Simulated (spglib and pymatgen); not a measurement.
A powder of Cs is hexagonal.

Simulated powder pattern, Cu Kα, λ = 1.54184 Å (kinematic, ideal powder, no thermal factors, no anomalous dispersion; the 18 strongest lines at most, above 1 %, up to 2θ = 90°):

```csv
2θ (°),I/Imax (%)
18.41,7.4
19.02,41
19.17,36
20.77,100
23.41,25
30.43,13
32.16,30
34.50,27
37.64,7.2
37.71,38
38.60,20
38.83,6.6
47.88,11
51.09,18
51.33,15
52.96,7.9
58.86,11
61.04,9.1
```

Task: What lattice and cell parameters give these lines?

Result: Centring P, a = 5.5659 Å, b = 5.5659 Å, c = 18.5216 Å, α = 90.00°, β = 90.00°, γ = 120.00°. Lines: 18.41° (1 0 -1 0), 19.02° (1 0 -1 1), 19.17° (0004), 20.77° (1 0 -1 2), 23.41° (1 0 -1 3), 30.43° (1 0 -1 5), 32.16° (1 1 -2 0), 34.50° (1 0 -1 6), 37.64° (2 0 -2 1), 37.71° (1 1 -2 4), 38.60° (2 0 -2 2), 38.83° (1 0 -1 7), 47.88° (2 0 -2 6), 51.09° (2 1 -3 2), 51.33° (1 1 -2 8), 52.96° (1 0 -1 10), 58.86° (2 1 -3 6), 61.04° (3 0 -3 4). The structure behind the pattern has space group P6₃/mmc (No. 194); the lines alone need not fix it.

The structure is the DFT-relaxed one (GGA, GGA+U or r2SCAN) of Materials Project entry mp-639727. Worked out with spglib and pymatgen to 0.01 Å.
